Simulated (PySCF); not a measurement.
Gas-phase reaction: 2 AlCl + 2 N + 2 Cl₂ + AlH₃.NH₃ → 3 AlCl₂NH₂

Method: PySCF energies plus ideal-gas RRHO corrections (1 bar). † marks an energy on the PBE0/def2-TZVP geometry and frequencies; other levels use their own. CCSD(T) freezes the core. Open shells (unrestricted): N (multiplicity 4); the rest are closed-shell singlets. B3LYP is the form with VWN-RPA correlation. Adducts (AlH₃.NH₃) have no counterpoise correction, and HF, PBE, BLYP, B3LYP and PBE0 lack dispersion. AlH₃.NH₃, AlCl₂NH₂: computed as isolated molecules; such fragments, hydroxides, amides, oligomers or adducts are transient or little studied in the gas. CCSD(T) isn't extrapolated to the basis-set limit.

```tsv
level	ΔH°(298 K), kJ
B3LYP/def2-TZVP†	-2216
CCSD(T)/def2-TZVPP†	-2214
M06-2X/def2-TZVP†	?
PBE/def2-SVP	-2291
PBE0/def2-SVP†	-2288
PBE0/def2-TZVP	?
r2SCAN/def2-TZVP†	?
ωB97X-V/def2-TZVP†	?
```

Problem. What belongs in the gaps?

Solution. 
- M06-2X/def2-TZVP†, ΔH°(298 K), kJ: -2290
- PBE0/def2-TZVP, ΔH°(298 K), kJ: -2259
- r2SCAN/def2-TZVP†, ΔH°(298 K), kJ: -2310
- ωB97X-V/def2-TZVP†, ΔH°(298 K), kJ: -2299
